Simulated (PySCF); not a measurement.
Gas-phase reaction: PbCl2 + 2 Cl = PbCl4

Method: PySCF energies (xtb for GFN2) plus ideal-gas RRHO corrections (1 bar). Table values come from the NASA 1993 polynomials. The levels and the table disagree on Pb(II) against Pb(IV) halides; the missing spin-orbit coupling or old entries may matter. † marks an energy on the PBE0/def2-TZVP geometry and frequencies; other levels use their own. Open shells (unrestricted): Cl (multiplicity 2); the rest are closed-shell singlets. GFN2 has no spin-polarisation term. Spin-orbit splitting is ignored; it lowers the true energy and changes the entropy of Cl. Pb: scalar-relativistic def2 core potential, no spin-orbit coupling. For this reaction the table lies outside the span of B3LYP, CCSD(T), M06-2X, MP2, PBE0, r2SCAN, ωB97M-V, ωB97X-V in their largest bases here; which side is off was not settled. The table's entry may be an old estimate for PbCl2, PbCl4 (not checked at source).

GFN2-xTB gives ΔH°(298 K) = -243.6 kJ.

### Question
What does HF/def2-TZVP† give, and where does the table lie?

### Answer
HF/def2-TZVP†: -174.3 kJ. Table: -621.0 kJ.
